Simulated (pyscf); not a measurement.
Four-centre exchange: `[SiH3][SiH2][Si]([Cl])([Cl])[Cl]` + `[ClH]` → `[Cl][SiH]([Cl])[Cl]` + `[SiH3][SiH2][Cl]`

Gas phase, singlet surface, charge 0. Bonds broken: Si2–Si5, Cl12–H13. Bonds formed: Si2–H13, Si5–Cl12. Optimised with ωB97X-D3(BJ)/def2-SVP in PySCF.

Transition state (Å):

```xyz
13

Cl     1.7209     2.2963    -0.9399
Si     1.4530     0.3067    -0.6286
Cl     2.5097    -0.2498     1.0257
Cl     2.0576    -0.7093    -2.2857
Si    -0.6525    -1.0641     0.0050
Si    -1.1298    -0.7365     2.2523
H     -1.6100    -1.4307    -1.0596
H      0.4993    -2.0172    -0.1681
H     -0.3677     0.4622     2.6865
H     -0.6707    -1.9219     3.0369
H     -2.5948    -0.5561     2.4079
Cl    -1.7714     1.3072    -0.1337
H     -0.2187     0.5540    -0.4096
```

One imaginary mode, 997i cm⁻¹; descent along it reached the two sides named.

```json
[
 {"bond": "Si2–Si5", "change": "breaks", "reactant side (Å)": "2.312", "saddle": "2.591", "product side": "4.2"},
 {"bond": "Cl12–H13", "change": "breaks", "reactant side (Å)": "1.289", "saddle": "1.748", "product side": "3.1"},
 {"bond": "Si2–H13", "change": "forms", "reactant side (Å)": "3.5", "saddle": "1.704", "product side": "1.467"},
 {"bond": "Si5–Cl12", "change": "forms", "reactant side (Å)": "3.6", "saddle": "2.6", "product side": "2.089"}
]
```

Electronic energies relative to the separated reactants (kJ/mol):

| level | barrier | reaction energy | reverse barrier |
|---|---|---|---|
| ωB97X-D3(BJ)/def2-TZVP | 166.0 | -72.1 | 238.1 |
| PBE/def2-TZVP | 145.1 | -73.6 | 218.7 |
| r²SCAN/def2-TZVP | 148.6 | -81.5 | 230.2 |
| B3LYP-D3(BJ)/def2-TZVP | 156.7 | -75.8 | 232.5 |
| PBE0-D3(BJ)/def2-TZVP | 150.7 | -69.4 | 220.1 |
| M06-2X/def2-TZVP | 164.4 | -88.6 | 253.0 |
| ωB97M-D3(BJ)/def2-TZVP | 165.2 | -85.3 | 250.4 |
| HF/def2-TZVP | 256.2 | -112.9 | 369.0 |

With ωB97M-D3(BJ)/def2-TZVP energies and thermal terms (ideal gas, 1 atm, RRHO with modes under 100 cm⁻¹ raised to 100, one conformer, R ln 2 for chiral ones without a mode under 150 cm⁻¹), in kJ/mol:

```json
[
 {"T (K)": "298", "ΔH‡": "163.3", "ΔG‡": "210.2", "ΔH": "-83.6", "ΔG": "-89.3"},
 {"T (K)": "600", "ΔH‡": "162.8", "ΔG‡": "258.1", "ΔH": "-87.7", "ΔG": "-93.2"},
 {"T (K)": "900", "ΔH‡": "164.0", "ΔG‡": "305.6", "ΔH": "-89.9", "ΔG": "-95.4"},
 {"T (K)": "1200", "ΔH‡": "165.7", "ΔG‡": "352.5", "ΔH": "-91.4", "ΔG": "-97.0"}
]
```

At the saddle there is also a short H–Si contact that neither side keeps. One saddle was located; it need not be the lowest between these sides.
